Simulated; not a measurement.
# H2Pb (model cell, started as CdI2 type): phonons and vibrational spectra, part 2 of 2

Task: relax H2Pb (model cell, started as CdI2 type), then find its harmonic phonons.

DFT r2SCAN, scalar-relativistic, plane waves, PAW.

So far. Step 4 (Relaxing to small forces for the phonons): The largest force component left is 0.089 meV/Å and the pressure is 0.000 GPa, within the tolerances set. The cell now holds 14.15 Å³/atom. Step 5 (Zone-centre response): Before it was imposed, the acoustic sum rule was missed by 8.2e-5 eV/Å². Small misses are needed for a sound result but don't prove that mesh and cutoff are converged. The relaxed cell has a = 3.726, c = 3.530 Å (conventional setting).

The structure was built from a prototype and need not be the compound's stable phase.

### Step 6. Response at finite wavevector

The mesh has a single point along some directions, so zone-edge points there are not solved. Linear response on a 1×1×2 q mesh gives force constants as far as a supercell of that size would.

Input file input.yaml:

```yaml
crystal:
  lattice:
    - [3.726359432, 0.0, 0.0]
    - [-1.863179716, 3.2271219317, 0.0]
    - [0.0, 0.0, 3.5297147904]
  atoms:
    - { symbol: Pb, position: [0.0, 0.0, 0.0] }
    - { symbol: H, position: [0.3333333333, 0.6666666667, 0.2296328954] }
    - { symbol: H, position: [0.6666666667, 0.3333333333, 0.7703671046] }
kpoints:
  mp_grid: { grid: [12, 12, 12] }
hamiltonian:
  xc: r2scan
scf:
  occupations: { method: methfessel_paxton, width: 0.15 }
output:
  eigenvalues: true
phonons:
  method: dfpt
  qmesh: [1, 1, 2]
  temperatures: { t_max: 1000, t_step: 50 }
  qpath:
    path:
      - [[0.0, 0.0, 0.0], [0.5, 0.0, 0.0], [0.33333333, 0.33333333, 0.0], [0.0, 0.0, 0.0], [0.0, 0.0, 0.5], [0.5, 0.0, 0.5], [0.33333333, 0.33333333, 0.5], [0.0, 0.0, 0.5]]
      - [[0.5, 0.0, 0.5], [0.5, 0.0, 0.0]]
      - [[0.33333333, 0.33333333, 0.5], [0.33333333, 0.33333333, 0.0]]
    npoints: 10
```

Started as:

```sh
$ dft run input.yaml --threads 4 --pin off --max-ram 7168MiB --backend cpu --events-out ev --progress --plain --runs-dir out
```

Numbers of over 12 decimals in the logs are rounded to 6 here.

What it wrote:

```text
[...]
Crystal: 3 atoms, lattice volume = 42.446 Å³
Basis set: ecut = 500 eV, 1117 PW (Γ), exchange–correlation on 150×150×135 points (125 copies of the dense FFT grid, shifted against one another)
Bands: 12, of which v1, the nominal top of the filled ones, is band 8 counted from 1 (7 counted from 0)
Symmetry: 12 space group operations
k-points: 476 of 1728 (irreducible under 2 space group operations, time reversal used)
[...]
SCF iter   1: F=—  HF=-11951.211476 eV  |F-HF|=—  |Δ(HF+E_count)|=         —  Δρ=6.48e-3  dr2=1.04e-2  dr2_τ=1.61e-3  ethr=1.77e-3  ⟨swp⟩=5.3  Hψ=33849  notcnv=0
[...]
SCF iter   9: F=-11951.220540 eV  HF=-11951.220540 eV  |F-HF|=5.46e-12  |Δ(HF+E_count)|=  4.37e-11  S|Δr|=    0.00e0  Δρ=7.50e-8  dr2=1.89e-12  dr2_τ=7.85e-14  ethr=1.00e-12  ⟨swp⟩=5.9  Hψ=33602  notcnv=0
SCF 1 converged in 9 iterations: F = -11951.220540 eV  dr2 = 1.89e-12
[...]
phonons: the bands overlap, so this run is a metal and interpolates without the dipole-dipole term. If the crystal is really an insulator or semiconductor, its LO-TO splitting is missing
[...]
NSCF: frozen V_eff on 193 k-points
WARN: eigensolver did not converge in 3 slots of this pass, the one above among them; of largest residual over every band (k=16): 1 band(s) unlocked (lowest unlocked band 11, counted from 0; max residual 4.00e-5 eV among the unlocked bands, 4.00e-5 eV over every band); of lowest unlocked band (k=10): band 11
[...]
SCF converged after 9 iterations
[...]
Free energy (F): -11951.220540 eV
[...]
Internal energy: -11951.220056 eV  (E = F + TS)
E sigma→0 (E₀):  -11951.220419 eV
Entropy (-TS):   -0.000484 eV (-0.161 meV/atom)
Fermi energy:    7.319374 eV
[...]
--- Band table (eV; the first three rows and the last of 476) ---
  k-point 0: bands = [... 4 lower, -10.1399, -4.4790, 5.6932, 9.6215, 11.9311, 11.9311, 13.1090, 14.3404]
  k-point 1: bands = [... 4 lower, -10.1448, -4.4059, 5.4431, 9.6783, 12.0135, 12.0135, 12.2896, 15.5675]
  k-point 2: bands = [... 4 lower, -10.1580, -4.1915, 4.7567, 9.8357, 11.4791, 12.2495, 12.2495, 17.1873]
  k-point 475: bands = [... 4 lower, -10.0732, -0.2996, 3.7906, 3.8297, 6.6681, 10.1511, 10.6254, 17.2231]
[...]
ASR residual: 8.171e-5 → 0.000e0 eV/Å²; symmetrization residual: 1.333e-6 eV/Å²
  ASR residual per site (eV/Å²): 8.17e-5 2.67e-5 2.67e-5
  Γ frequencies (cm⁻¹): -310.34 -310.34 0.00 0.00 0.00 408.83 805.61 870.37 870.37
--- Phonons (arbitrary-q DFPT): 2 irreducible q on the 1×1×2 mesh ---
  q = [0.0000, 0.0000, 0.0000] (star 1, of the zone-centre solve; hermiticity 1.69e-6, symmetrization 1.53e-7): -310.34 -310.34 -0.00 0.00 0.00 408.83 805.61 870.37 870.37
  q = [0.0000, 0.0000, -0.5000] (star 1, 4 solved perturbations in 1338 linear systems a pass and spin channel, the states on 476 of 1728 k-point pairs; hermiticity 1.76e-6, symmetrization 8.75e-12): -52.87 -52.87 63.98 201.70 201.70 711.87 757.98 838.84 838.84
  sum rule: each row above includes the acoustic sum rule's correction from the zone centre's row sums; it moved no ω² by more than (2.68 cm⁻¹)²
  mesh force constants: q→R imaginary residual 0.00e0; ASR residual 8.171e-5 → 0.000e0 eV/Å²; symmetrization residual 8.882e-16 eV/Å²
  interpolated dispersion: 93 rows × 9 modes
  density of states and harmonic sums: on the 19×19×18 q-mesh, interpolated from the force constants of a 1×1×2 supercell (no non-analytic term)
  largest difference from the sums on the solved wave vectors: F 1.71e-1 eV, S 2.99e-4 and C_V 1.30e-4 eV/K
  zero-point energy: 0.225191 eV/cell   skipped modes (ω ≤ 0): 1283, of them read as no rigid motion or as one in doubt: 1280 (2.000e0 modes/cell left out, lowest -310.34 cm⁻¹)   left out of the sums: 2.22e-1 of the cell's modes: C_V's classical limit lies that fraction below 3 k_B per atom; for a crystal, a wire or a layer, F and S can be off by more, and a phonons.interpolated_qmesh denser along its periods is the remedy for the sampling
```

Wall time 15 min (4 threads of Arm Neoverse N1, shared host); peak memory 1.7 GiB.

This step gave:

```yaml
lowest_mode_on_the_q_mesh_acoustic_modes_at_gamma_apart: -310.3 cm⁻¹
highest_frequency_at_a_solved_wavevector_no_lo_to_term_at_gamma: 870.4 cm⁻¹
```

Frequencies (cm⁻¹) solved at each irreducible wavevector; negative means imaginary. Frequencies by wavevector, by row:

| q in reciprocal lattice units | star | mode 1 | mode 2 | mode 3 | mode 4 | mode 5 | mode 6 | mode 7 | mode 8 | mode 9 |
| --- | --- | --- | --- | --- | --- | --- | --- | --- | --- | --- |
| 0 0 0 | 1 | -310.3 | -310.3 | 0 | 0 | 0 | 408.8 | 805.6 | 870.4 | 870.4 |
| 0 0 -0.5 | 1 | -52.9 | -52.9 | 64 | 201.7 | 201.7 | 711.9 | 758 | 838.8 | 838.8 |

Symmetry leaves 2 wavevectors to solve. The lowest mode among them, the acoustic zeros apart, lies at Γ and is imaginary, 310.3i cm⁻¹, so the energy falls along it.

### Step 7. Isotope substitution, element H, natural mass 1.008 amu

An isotope changes the mass and not the force constants, so no new electronic calculation is needed; the shifts show which modes move this element.

The same force constants with the mass of H changed from 1.008 to 2.014 u (phonopy, no LO-TO term). Both lists are sorted by frequency; levels can cross, so a row need not hold one and the same mode. Modes under 3 cm⁻¹ are left out. Isotope shifts, by row:

| q | rank | natural mass (cm⁻¹) | changed mass (cm⁻¹) |
| --- | --- | --- | --- |
| 0 0 0 | 1 | -310.3 | -220.6 |
| 0 0 0 | 2 | -310.3 | -220.6 |
| 0 0 0 | 6 | 408.8 | 290.6 |
| 0 0 0 | 7 | 805.6 | 569.9 |
| 0 0 0 | 8 | 870.4 | 615.7 |
| 0 0 0 | 9 | 870.4 | 615.7 |
| 0 0 -0.5 | 1 | -52.87 | -51.92 |
| 0 0 -0.5 | 2 | -52.87 | -51.92 |
| 0 0 -0.5 | 3 | 63.98 | 63.82 |
| 0 0 -0.5 | 4 | 201.7 | 145.3 |
| 0 0 -0.5 | 5 | 201.7 | 145.3 |
| 0 0 -0.5 | 6 | 711.9 | 504.9 |
| 0 0 -0.5 | 7 | 758 | 536.2 |
| 0 0 -0.5 | 8 | 838.8 | 593.4 |
| 0 0 -0.5 | 9 | 838.8 | 593.4 |

A mode of this element alone would shift by -29.26 %. The highest zone-centre frequency without the field goes from 870.4 to 615.7 cm⁻¹ (-29.3 %).

### Step 8. Another isotope, element Pb, natural mass 207.2 amu

The same for Pb, from 207.20 to 203.97 u.

A mode of this element alone would shift by +0.79 %. The highest zone-centre frequency without the field goes from 870.4 to 870.4 cm⁻¹ (+0.0 %).

### Step 9. Outcome

```yaml
space_group_after_relaxation_within_0p01_a: P-3m1
volume_per_atom: 14.1 Å³
electronic_character: no gap on this mesh
highest_optical_mode_at_the_zone_centre_no_lo_to_term: 870 cm⁻¹
lowest_optical_zone_centre_mode: -310 cm⁻¹
lowest_mode_on_the_q_mesh_acoustic_modes_at_gamma_apart: -310 cm⁻¹
imaginary_modes_on_the_1x1x2_q_mesh: yes
```

In words: Modes are clearly imaginary (beyond 10i cm⁻¹) at 2 of the 2 irreducible wavevectors, most at Γ (310.3i cm⁻¹), so this structure is not a minimum of the energy. The optical modes at Γ span -310 to 870 cm⁻¹ (negative means imaginary). The highest mode in this list at Γ, 870.4 cm⁻¹, is mostly motion of H (100 % of the kinetic energy). The q mesh is too sparse to interpolate, so only the solved wavevectors are given. With no gap, or one that is small against the smearing, the frequencies hang on the k mesh and the smearing, most of all near Kohn anomalies. Spin-orbit coupling is left out, which can matter for the heavy elements here. A phonon run warned that its eigensolver left some bands unconverged in a pass. The starting cell was built on a prototype and not taken from a measurement, so the phase need not exist. These are harmonic frequencies at zero temperature: anharmonic shifts, linewidths and thermal expansion are left out.

[Logs are printed without paths, hosts, clocks, repeated set-up lines and the standing remarks that a program may print on its own settings, such as how far it seeks lower states.]

[Hosts, paths, dates, database ids (printed as entryN), source tags and the programs' standing remarks are cut or masked in the printed files.]
